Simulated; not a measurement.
# Ta2CCl2 MXene monolayer in a perpendicular field, part 2 of 2

Aim: how the Ta2CCl2 MXene monolayer screens a field along its normal, and what the field does to its bands. A positive field points along +c.

Plane-wave DFT, PBE-D3(BJ), built-in PAW.

So far. Step 2 (Relaxation): The lattice constant a goes from 3.226 to 3.285 Å.

## Step 3: Atoms held, field 0

A sawtooth potential applies the field, turning back in the middle of the vacuum. With the dipole correction the typed value is the field outside the slab. The induced dipole is small, so the SCF threshold is tight.

The cell differs from the one that the last finished run ended in (c 43.029 → 23.773 Å).

The input, input.yaml:

```yaml
crystal:
  lattice:
    - [3.2854938534, 0.0, 0.0]
    - [-1.6427469267, 2.845321141, 0.0]
    - [0.0, 0.0, 23.77260498]
  atoms:
    - { symbol: Cl, position: [0.3333333333, 0.6666666667, 0.3785870336] }
    - { symbol: Ta, position: [0.6666666667, 0.3333333333, 0.4548327047] }
    - { symbol: C, position: [0.0, 0.0, 0.5] }
    - { symbol: Ta, position: [0.3333333333, 0.6666666667, 0.5451672953] }
    - { symbol: Cl, position: [0.6666666667, 0.3333333333, 0.6214129664] }
kpoints:
  mp_grid: { grid: [18, 18, 1] }
  band_path:
    path: [[0, 0, 0], [0.5, 0, 0], [0.33333333, 0.33333333, 0], [0, 0, 0]]
    npoints: 16
hamiltonian:
  xc: pbe
  dispersion: d3bj
scf:
  occupations: { method: fermi_dirac, width: 0.02585 }
  convergence: { dr2_threshold: 1.0e-10 }
efield:
  axis: 3
  dipole_correction: true
  ramp_position: 0.97
  ramp_width: 0.06
  amplitude: 0
output:
  dos: { projected: true, e_range: [-6, 5] }
  write_potential: true
  write_density: true
  volumetric_format: npy
  elf: true
```

Run with:

```bash
$ dft run input.yaml --threads 2 --pin off --max-ram 3072MiB --backend cpu --events-out ev --progress --plain --runs-dir out
```

Numbers of over 12 decimals in the logs are rounded to 6 here.

Output:

```text
[...]
Crystal: 5 atoms, lattice volume = 222.233 Å³
Basis set: ecut = 420 eV, 4411 PW (Γ)
Bands: 27, of which v1, the nominal top of the filled ones, is band 22 counted from 1 (21 counted from 0)
Symmetry: 6 space group operations
k-points: 37 of 324 (time reversal used)
[...]
SCF iter   1: F=—  HF=-22280.608691 eV  |F-HF|=—  |Δ(HF+E_count)|=         —  Δρ=5.34e-3  dr2=5.46e-1  ethr=1.77e-3  p=0.000 e·Å  D=6.21e-14 V/Å  ΔV_dip=-0.00 eV  dr2_dipole=2.20e-8  V_vac-E_F(+/−)=5.21/5.21 eV  ⟨swp⟩=9.2  Hψ=5668  notcnv=0
efield: sawtooth ramp at fractional position 0.9700 (set: `efield.ramp_position`, or a place that a band, a saddle search or an elastic batch's reference lends), width 0.0600; the density the first Hamiltonian is built on has a dipole p = 0.000 e·Å; the dipole correction subtracts the counter field D = 6.21e-14 V/Å, which shifts the + side's vacuum level by -0.00 eV against the − side's; the planar-averaged density in the ramp window peaks in size at 5.1e-6 e/Å³
[...]
SCF iter   2: F=—  HF=-22280.540248 eV  |F-HF|=—  |Δ(HF+E_count)|=   6.84e-2  Δρ=4.24e-3  dr2=1.10e-1  ethr=1.24e-3  p=-0.000 e·Å  D=-2.37e-5 V/Å  ΔV_dip=0.00 eV  dr2_dipole=3.36e-8  V_vac-E_F(+/−)=3.32/3.32 eV  ⟨swp⟩=3.1  Hψ=1972  notcnv=0  defer=18
[...]
SCF iter   9: F=-22280.512972 eV  HF=-22280.512972 eV  |F-HF|=3.64e-12  |Δ(HF+E_count)|=   2.76e-9  Δρ=1.26e-7  dr2=4.51e-11  ethr=1.00e-12  p=0.000 e·Å  D=1.03e-8 V/Å  ΔV_dip=-0.00 eV  dr2_dipole=3.65e-14  V_vac-E_F(+/−)=3.65/3.65 eV  ⟨swp⟩=8.4  Hψ=3664  notcnv=0
SCF 1 converged in 9 iterations: F = -22280.512972 eV  dr2 = 4.51e-11
[...]
NSCF: frozen V_eff on 49 k-points
efield: sawtooth ramp at fractional position 0.9700 (kept from the solve that this one continues, or follows in the run), width 0.0600; the density the first Hamiltonian is built on has a dipole p = 0.000 e·Å; the dipole correction subtracts the counter field D = 1.03e-8 V/Å, which shifts the + side's vacuum level by -0.00 eV against the − side's; the planar-averaged density in the ramp window peaks in size at 4.0e-6 e/Å³
WARN: The output density's exchange-correlation potential varies sharply where the density is thin. Do not read a vacuum level from v_tot or v_xc, or from such a field of the output density. On a cell that repeats whose density bears no net charge and no dipole along the vacuum's axis use v_es (v_loc + v_h of the components); under efield.dipole_correction with no amplitude use v_es + v_field, which holds any externa [...]
SCF converged after 9 iterations
Free energy (F): -22280.512972 eV
[...]
Internal energy: -22280.510082 eV  (E = F + TS)
E sigma→0 (E₀):  -22280.511527 eV
Entropy (-TS):   -0.002890 eV (-0.578 meV/atom)
Fermi energy:    2.704126 eV
Dipole field:    D = -0.000000 V/Å  (p = -0.000000 e·Å, saw-weighted, corrected)
Work function:   Φ+ = 3.6486 eV   Φ− = 3.6486 eV
Levels:          The Fermi level and band energies are counted from a zero that moves with the ramp; work functions are not
[...]
--- Band table (eV; the first three rows and the last of 37) ---
  k-point 0: bands = [... 18 lower, -0.9658, -0.9658, 0.9329, 0.9329, 2.2884, 3.8704, 3.8704, 3.9360, ... 1 higher]
  k-point 1: bands = [... 18 lower, -1.1835, -1.0384, 0.8729, 1.0191, 2.3000, 3.6756, 3.8783, 4.2327, ... 1 higher]
  k-point 2: bands = [... 18 lower, -1.7195, -1.2120, 0.6662, 1.2499, 2.3321, 3.4666, 3.9100, 4.4332, ... 1 higher]
  k-point 36: bands = [... 18 lower, -2.8903, -1.8588, 1.7057, 2.0375, 2.0375, 4.4778, 4.8984, 4.8984, ... 1 higher]
```

Wall time 5.7 s (2 threads of AMD EPYC 9R45, shared host); peak memory 0.61 GiB.

In the SCF lines HF is the Harris–Foulkes energy and dr2 the Hartree energy of the density residual, in eV; the loop may stop once dr2 is under the threshold and the program's other checks hold. Hψ counts applications of the Hamiltonian.

Numbers from this step:

```yaml
energy_at_zero_smearing: -22280.5115 eV
work_function_upper_face: 3.649 eV
dipole_along_the_normal: -2.87e-7 e·Å
```

Running mean over a fixed 2.5 Å (it still follows the layers) of the planar mean; the ramp of the sawtooth is left out. Electron's electrostatic potential energy less the Fermi level against z:

| z (Å) | electron's electrostatic potential energy less the Fermi level (eV) |
| --- | --- |
| 3.0 | 3.65 |
| 3.5 | 3.65 |
| 4.0 | 3.65 |
| 4.5 | 3.65 |
| 5.0 | 3.65 |
| 5.5 | 3.64 |
| 6.0 | 3.63 |
| 6.5 | 3.56 |
| 7.0 | 3.19 |
| 7.5 | 1.55 |
| 8.0 | -1.02 |
| 8.5 | -3.08 |
| 9.0 | -5.13 |
| 9.5 | -8.44 |
| 10.0 | -10.8 |
| 10.5 | -11.4 |
| 11.0 | -12.4 |
| 11.5 | -13.9 |
| 12.0 | -14.4 |
| 12.5 | -13.2 |
| 13.0 | -11.9 |
| 13.5 | -11.2 |
| 14.0 | -10.1 |
| 14.5 | -6.83 |
| 15.0 | -4.05 |
| 15.5 | -2.25 |
| 16.0 | 0.162 |
| 16.5 | 2.50 |
| 17.0 | 3.43 |
| 17.5 | 3.61 |
| 18.0 | 3.64 |
| 18.5 | 3.65 |
| 19.0 | 3.65 |
| 19.5 | 3.65 |
| 20.0 | 3.65 |
| 20.5 | 3.65 |

The density of states has structure finer than the step of the table below, so its rows give means over 0.2 eV, whole bins alone (the curve runs from -6 to 1.53 eV). Peaks (eV: height): -5.61: 9.78, -5.17: 14.2, -4.95: 14.5, -4.57: 11.2, -2.44: 3.22, -1.37: 2.57, 1.17: 11.3.

Table of density of states by energy, zero at the Fermi level; means over each step:

| energy (eV) | density of states (states/eV a cell) |
| --- | --- |
| -5.8 | 5.26 |
| -5.6 | 7.21 |
| -5.4 | 5.49 |
| -5.2 | 7.29 |
| -5.0 | 7.20 |
| -4.8 | 5.00 |
| -4.6 | 6.18 |
| -4.4 | 2.29 |
| -4.2 | 0.864 |
| -4.0 | 0.560 |
| -3.8 | 0.779 |
| -3.6 | 0.650 |
| -3.4 | 0.725 |
| -3.2 | 0.829 |
| -3.0 | 0.921 |
| -2.8 | 1.05 |
| -2.6 | 1.25 |
| -2.4 | 1.59 |
| -2.2 | 0.999 |
| -2.0 | 0.747 |
| -1.8 | 0.553 |
| -1.6 | 0.618 |
| -1.4 | 1.57 |
| -1.2 | 1.46 |
| -1.0 | 1.04 |
| -0.8 | 1.12 |
| -0.6 | 0.844 |
| -0.4 | 1.56 |
| -0.2 | 1.52 |
| 0.0 | 1.23 |
| 0.2 | 1.15 |
| 0.4 | 1.05 |
| 0.6 | 1.41 |
| 0.8 | 3.05 |
| 1.0 | 2.37 |
| 1.2 | 4.84 |
| 1.4 | 3.47 |

Projected DOS per atom over height of the atomic layer and energy from the Fermi level. Layers: Cl Ta C Ta Cl from below.

Ten even steps from '_' (0.02 states/eV) to '@' (1.89 states/eV), each cell a mean:
```
__##__##__
__**__**__
__==__==__
__::__::__
__::__::__
__--__--__
__..__..__
__::__::__
__--__--__
__..__..__
__..__..__
__::__::__
__::__::__
__..__..__
__..__..__
__________
..______..
==..++..==
**==@@==**
@@==%%==@@
%%--##--%%
**--==--**
```
Columns: height of the atomic layer (Å) from 9 to 14.8 (not evenly spaced); rows upwards: energy from the Fermi level (eV) from -5.96 to 1.51.

The electronic bands at the labelled points (eV, zero at the Fermi level):

| point | band 19 | band 20 | band 21 | band 22 | band 23 | band 24 | band 25 | band 26 |
| --- | --- | --- | --- | --- | --- | --- | --- | --- |
| Γ | -3.67 | -3.67 | -1.77 | -1.77 | -0.42 | 1.17 | 1.17 | 1.23 |
| halfway | -4.89 | -4.30 | -2.98 | -0.49 | -0.22 | 0.80 | 1.52 | 1.87 |
| M | -4.62 | -4.25 | -3.91 | 1.39 | 1.55 | 1.75 | 2.09 | 2.25 |
| halfway | -5.34 | -4.56 | -2.67 | 0.15 | 0.78 | 1.79 | 2.26 | 2.69 |
| K | -5.59 | -4.56 | -1.00 | -0.67 | -0.67 | 1.77 | 2.19 | 2.19 |
| halfway | -5.06 | -4.89 | -2.42 | -1.45 | 0.72 | 1.22 | 1.26 | 2.44 |
| Γ | -3.67 | -3.67 | -1.77 | -1.77 | -0.42 | 1.17 | 1.17 | 1.23 |

Electrostatic potential energy in the ca plane at fractional y = 0.333, with atoms of Ta and Cl within 0.2 Å of it. With pseudopotentials it is smooth inside the atoms' cores, unlike the true potential.

Ten even steps from '0' (-48 eV) to '9' (6 eV), each cell a mean:
```
99999999999999999986445788888886679999999999
99999999999999999863001589998841038999999999
99999999999999999861000479999720016999999999
99999999999999999862000489999730027999999999
99999999999999999875213688888863368999999999
99999999999999999887667888778888889999999999
99999999999999988898888887667899999999999999
99999999999999988899999887657899999999999999
99999999999999988888778888767899999999999999
```
Columns run along c (16.0 Å, from fractional 0.14 to 0.81 of the cell; values clipped at the 3rd and 97th percentile), rows up along a (3.3 Å). Atoms in or near the plane, at fractional coordinates: Ta at (0.45, 0.67), Cl at (0.62, 0.67).

Valence density in the ca plane at fractional y = 0.333, with atoms of Ta and Cl within 0.2 Å of it. It is the smooth field of the valence electrons, not physical close to the nuclei.

Ten steps, logarithmic in the rise over the least value, from '0' (0.0 e/Å³) to '9' (4.2 e/Å³), each cell a mean:
```
00000000000001234445776554444456654200000000
00000000000000122358999644334577775310000000
00000000000000112369999753334676586410000000
00000000000000122358999744334677776310000000
00000000000001233347898644434567765210000000
00000000000002344444565555544455543100000000
00000000000012455543345555665333321000000000
00000000000012455543344555665332221000000000
00000000000012345443445555554344432100000000
```
Columns run along c (16.0 Å, from fractional 0.14 to 0.81 of the cell), rows up along a (3.3 Å). Atoms in or near the plane, at fractional coordinates: Ta at (0.45, 0.67), Cl at (0.62, 0.67).

ELF in the ca plane at fractional y = 0.333, with atoms of Ta and Cl within 0.2 Å of it. It is the smooth field of the valence electrons, not physical close to the nuclei.

Ten even steps from '0' (0.00) to '9' (0.88), each cell a mean:
```
00000000000000001245531355334321158999852000
00000000000000000001112777633321389889974100
00000000000000000000014732742322488459985200
00000000000000000000113755742322488679984100
00000000000000000123321577523321279999963100
00000000000000002467752133245321137888631000
00000000000000013688874223565323212332100000
00000000000000014789984224675323211110000000
00000000000000012578863112365322124665310000
```
Columns run along c (16.0 Å, from fractional 0.08 to 0.75 of the cell), rows up along a (3.3 Å). Atoms in or near the plane, at fractional coordinates: Ta at (0.45, 0.67), Cl at (0.62, 0.67).

The work function of the upper face is 3.65 eV.

## Step 4: Atoms held, field 0.1 V/Å

input.yaml: that of step 3 with these lines changed.

```diff
@@ -27,5 +27,4 @@
   ramp_width: 0.06
-  amplitude: 0
+  amplitude: 0.1
 output:
-  dos: { projected: true, e_range: [-6, 5] }
   write_potential: true
@@ -33,2 +32 @@
   volumetric_format: npy
-  elf: true
```

Output:

```text
[...]
Crystal: 5 atoms, lattice volume = 222.233 Å³
Basis set: ecut = 420 eV, 4411 PW (Γ)
Bands: 27, of which v1, the nominal top of the filled ones, is band 22 counted from 1 (21 counted from 0)
Symmetry: 6 space group operations
k-points: 37 of 324 (time reversal used)
[...]
k-point 0: bands = [... 18 lower, -0.9659, -0.9659, 0.9324, 0.9324, 2.2879, 3.8700, 3.8700, 3.9354, ... 1 higher]
  k-point 1: bands = [... 18 lower, -1.1836, -1.0385, 0.8724, 1.0186, 2.2995, 3.6751, 3.8779, 4.2319, ... 1 higher]
  k-point 2: bands = [... 18 lower, -1.7195, -1.2120, 0.6657, 1.2494, 2.3316, 3.4659, 3.9095, 4.4327, ... 1 higher]
  k-point 36: bands = [... 18 lower, -2.8848, -1.8593, 1.7052, 2.0341, 2.0399, 4.4774, 4.8964, 4.8994, ... 1 higher]
[key lines of the parts left out:]
SCF converged after 11 iterations
Free energy (F): -22280.514860 eV
Fermi energy:    2.703611 eV
Dipole field:    D = 0.030759 V/Å  (p = 0.037776 e·Å, saw-weighted, corrected)
```

The job ended after 6.2 s (2 threads; peak memory 0.6 GiB).

The dipole is 0.0378 e·Å.

## Step 5: Single point, field -0.1 V/Å

input.yaml: that of step 4 with these lines changed.

```diff
@@ -27,3 +27,3 @@
   ramp_width: 0.06
-  amplitude: 0.1
+  amplitude: -0.1
 output:
```

Output:

```text
[...]
Crystal: 5 atoms, lattice volume = 222.233 Å³
Basis set: ecut = 420 eV, 4411 PW (Γ)
Bands: 27, of which v1, the nominal top of the filled ones, is band 22 counted from 1 (21 counted from 0)
Symmetry: 6 space group operations
k-points: 37 of 324 (time reversal used)
[...]
k-point 0: bands = [... 18 lower, -0.9659, -0.9659, 0.9324, 0.9324, 2.2879, 3.8700, 3.8700, 3.9354, ... 1 higher]
  k-point 1: bands = [... 18 lower, -1.1836, -1.0385, 0.8724, 1.0186, 2.2995, 3.6751, 3.8779, 4.2319, ... 1 higher]
  k-point 2: bands = [... 18 lower, -1.7195, -1.2120, 0.6657, 1.2494, 2.3316, 3.4659, 3.9095, 4.4327, ... 1 higher]
  k-point 36: bands = [... 18 lower, -2.8848, -1.8593, 1.7052, 2.0341, 2.0399, 4.4774, 4.8964, 4.8994, ... 1 higher]
[key lines of the parts left out:]
SCF converged after 11 iterations
Free energy (F): -22280.514860 eV
Fermi energy:    2.703611 eV
Dipole field:    D = -0.030759 V/Å  (p = -0.037776 e·Å, saw-weighted, corrected)
```

It took 6.1 s on 2 threads; peak memory 0.6 GiB.

The dipole is -0.0378 e·Å.

## Step 6: Response, atoms held

This step: plane-wave DFT, PBE-D3(BJ), built-in PAW; response to a field along the normal, atoms held.

The dipoles give the slope, and the difference of two potentials shows where the field is screened.

Numbers from this step:

```yaml
equivalent_conductor_thickness_p_eps_0ae: 7.312 Å
distance_between_the_outer_atoms: 5.773 Å
```

Dipole of the cell against applied field:

| applied field (V/Å) | dipole of the cell (e·Å) |
| --- | --- |
| -0.1000 | -0.0378 |
| 0.0000 | -2.9e-7 |
| 0.1000 | 0.0378 |

Local field over the applied field, running mean. From the potentials at -0.1 and 0.1 V/Å; running mean over 2.5 Å. Table of local field over applied field by z:

| z (Å) | local field over applied field |
| --- | --- |
| 5 | 0.997 |
| 6 | 0.978 |
| 7 | 0.854 |
| 8 | 0.535 |
| 9 | 0.230 |
| 10 | 0.0928 |
| 11 | 0.0435 |
| 12 | 0.00565 |
| 13 | 0.0546 |
| 14 | 0.110 |
| 15 | 0.286 |
| 16 | 0.616 |
| 17 | 0.901 |
| 18 | 0.986 |
| 19 | 0.998 |

Electrons, planar mean, per unit field. Table of induced electron density by z:

| z (Å) | induced electron density (e/Å³ per V/Å) |
| --- | --- |
| 4.01 | 1.6e-6 |
| 4.46 | 3.9e-6 |
| 4.90 | 9.7e-6 |
| 5.35 | 2.4e-5 |
| 5.65 | 4.5e-5 |
| 6.09 | 1.2e-4 |
| 6.54 | 2.9e-4 |
| 6.98 | 7.2e-4 |
| 7.43 | 0.00169 |
| 7.87 | 0.00324 |
| 8.32 | 0.00349 |
| 8.77 | 0.00161 |
| 9.06 | 7.6e-4 |
| 9.51 | -4.0e-4 |
| 9.95 | -7.6e-4 |
| 10.40 | 8.2e-4 |
| 10.85 | 0.00104 |
| 11.29 | 4.4e-4 |
| 11.74 | 2.8e-4 |
| 12.03 | -2.8e-4 |
| 12.48 | -4.4e-4 |
| 12.93 | -0.00104 |
| 13.37 | -8.2e-4 |
| 13.82 | 7.6e-4 |
| 14.26 | 4.0e-4 |
| 14.71 | -7.6e-4 |
| 15.01 | -0.00161 |
| 15.45 | -0.00349 |
| 15.90 | -0.00324 |
| 16.34 | -0.00169 |
| 16.79 | -7.2e-4 |
| 17.24 | -2.9e-4 |
| 17.68 | -1.2e-4 |
| 18.13 | -4.5e-5 |
| 18.42 | -2.4e-5 |
| 18.87 | -9.7e-6 |
| 19.32 | -3.9e-6 |
| 19.76 | -1.6e-6 |

By hand: between -0.1 and 0.1 V/Å the dipole changes by 0.07555 e·Å, a slope of 0.3778 e·Å²/V. A perfect conductor of thickness t has p = ε₀AEt, so t = 180.95 × 0.3778 / 9.348 = 7.31 Å (e/ε₀ = 180.95 V·Å, A in Å²).

The induced dipole is that of a conductor 7.31 Å thick.

## Step 7: What came out

| Item | Value |
| --- | --- |
| gap without field | none |
| work function, upper face | 3.65 eV |
| equivalent conductor thickness, atoms held | 7.31 Å |

In words: The induced dipole equals that of a perfect conductor 7.31 Å thick, while the outer atoms lie 5.77 Å apart. There is no gap over 0.03 eV, with or without the field. The main runs have no spin polarisation; a magnetic state could lie lower and would change these results. Spin-orbit coupling is left out, which matters for the bands of elements this heavy. The MXene's terminations sit over the metal atoms of its far layer; the site over carbon or nitrogen, which some compounds prefer, was not run.

[Logs are printed without paths, hosts, clocks, repeated set-up lines and the standing remarks that a program may print on its own settings, such as how far it seeks lower states.]

[Hosts, paths, dates, database ids (printed as entryN), source tags and the programs' standing remarks are cut or masked in the printed files.]

[Maps of the electrostatic potential energy from the program leave out the sawtooth potential of an applied field or a dipole correction, so their vacuum need not be flat; planar profiles and work functions include it.]

[The density of states shown here was stored with 400 of the rows of the run's finer table, so its peaks can read low, often by over a quarter, or be missed, and its means over a window can be off by a tenth or more.]
